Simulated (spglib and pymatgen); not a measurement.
```cif
data_Ca8Se16Si4
_chemical_formula_sum 'Ca8 Si4 Se16'
_space_group_name_H-M_alt 'Pnma'
_space_group_IT_number 62
_space_group_name_Hall '-P 2ac 2n'
_cell_length_a 14.23856
_cell_length_b 8.56335
_cell_length_c 6.54715
_cell_angle_alpha 90.000
_cell_angle_beta 90.000
_cell_angle_gamma 90.000
loop_
_atom_site_label
_atom_site_type_symbol
_atom_site_symmetry_multiplicity
_atom_site_Wyckoff_symbol
_atom_site_fract_x
_atom_site_fract_y
_atom_site_fract_z
_atom_site_occupancy
Ca1 Ca 4 a 0.00000 0.00000 0.00000 1
Ca2 Ca 4 c 0.22817 0.25000 0.51816 1
Si1 Si 4 c 0.40766 0.25000 0.09779 1
Se1 Se 4 c 0.09297 0.75000 0.25300 1
Se2 Se 4 c 0.05707 0.25000 0.27329 1
Se3 Se 8 d 0.33183 0.03996 0.23723 1
```

Problem. How many optical modes are there at Γ, of which symmetry, and which show in IR and Raman spectra?

Solution. Point group mmm, 28 atoms in the primitive cell, 84 modes. Γ = 11Ag + 7B1g + 11B2g + 7B3g + 10Au + 14B1u + 10B2u + 14B3u. Acoustic: B1u + B2u + B3u. IR active: 13B1u + 9B2u + 13B3u. Raman active: 11Ag + 7B1g + 11B2g + 7B3g. Silent: 10Au. (Labels as in phonopy's character tables, standard setting.)

Coordinates from mp-1194183 of the Materials Project (computed, not measured). (spglib and pymatgen; tolerance 0.01 Å.)
